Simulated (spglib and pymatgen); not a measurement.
**Zr2CoNi in Amm2**

Space group Amm2 (No. 38); a = 4.0670 Å, b = 3.2484 Å, c = 9.8349 Å, α = β = γ = 90.00°

| atom | site | symmetry | x | y | z |
|---|---|---|---|---|---|
| Zr | 2a | mm2 | 0.0000 | 0.0000 | 0.8593 |
| Zr | 2b | mm2 | 0.5000 | 0.5000 | 0.6378 |
| Co | 2a | mm2 | 0.0000 | 0.0000 | 0.5860 |
| Ni | 2b | mm2 | 0.5000 | 0.5000 | 0.9168 |

Task: Describe the stacking of atomic layers parallel to (001) and the surface mesh of an ideal cut.

Result: Surface mesh 3.248 Å × 4.067 Å, angle 90.0°, area 13.21 Å². The stacking repeats (up to a lateral shift) every 4.917 Å. Layers (atoms within 0.1 Å grouped), per mesh:

```csv
layer,height (Å),atoms,gap to next (Å)
1,0.00,Zr,0.57
2,0.57,Ni,1.66
3,2.23,Co,0.51
4,2.74,Zr,2.18
```

Coordinates from mp-1215600 of the Materials Project (computed, not measured). By spglib and pymatgen, symprec 0.01 Å.
